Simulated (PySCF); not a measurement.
C₄H₄BrF, SMILES CC(=C=CF)Br.

Coordinates come from a r2SCAN-D4/def2-SVP optimisation. The structure was generated by enumeration, and PubChem lists no compound with its InChIKey, so it may never have been made.

These are TDDFT-ωB97X/def2-SVPD in PySCF 2.14.0 values and carry that method's errors.

Vertical excitations. 

| state | energy (eV) | λ (nm) | f | main pairs |
|---|---|---|---|---|
| S1 | 5.07 | 244 | 0.000 | HOMO→LUMO 89 % |
| S2 | 5.32 | 233 | 0.001 | HOMO−1→LUMO+1 87 % |
| S3 | 5.99 | 207 | 0.012 | HOMO−2→LUMO 44 %, HOMO−1→LUMO 41 %, HOMO→LUMO+1 7 % |
| S4 | 6.38 | 194 | 0.012 | HOMO→LUMO+1 52 %, HOMO−2→LUMO 33 %, HOMO−1→LUMO 11 % |
| S5 | 6.86 | 181 | 0.001 | HOMO−3→LUMO 64 %, HOMO→LUMO+3 16 % |
| S6 | 7.01 | 177 | 0.943 | HOMO−1→LUMO 41 %, HOMO→LUMO+1 36 %, HOMO−2→LUMO 14 % |
| S7 | 7.08 | 175 | 0.008 | HOMO−2→LUMO+1 90 % |
| S8 | 7.64 | 162 | 0.014 | HOMO→LUMO+2 75 % |
| S9 | 7.86 | 158 | 0.101 | HOMO−1→LUMO+2 65 %, HOMO−1→LUMO+3 14 % |
| S10 | 8.12 | 153 | 0.002 | HOMO→LUMO+3 27 %, HOMO−3→LUMO 24 %, HOMO→LUMO+5 16 %, HOMO→LUMO+2 13 % |
| T1 | 4.10 | 302 | 0 | HOMO−1→LUMO 41 %, HOMO→LUMO+1 33 %, HOMO−1→LUMO+3 7 % |
| T2 | 4.32 | 287 | 0 | HOMO→LUMO+1 44 %, HOMO−1→LUMO 34 %, HOMO−3→LUMO+1 7 % |
| T3 | 4.66 | 266 | 0 | HOMO→LUMO 92 % |
| T4 | 4.99 | 248 | 0 | HOMO−1→LUMO+1 90 % |
Triplets are in the Tamm–Dancoff approximation, which puts them higher than full response would, so one can lie above its singlet here.
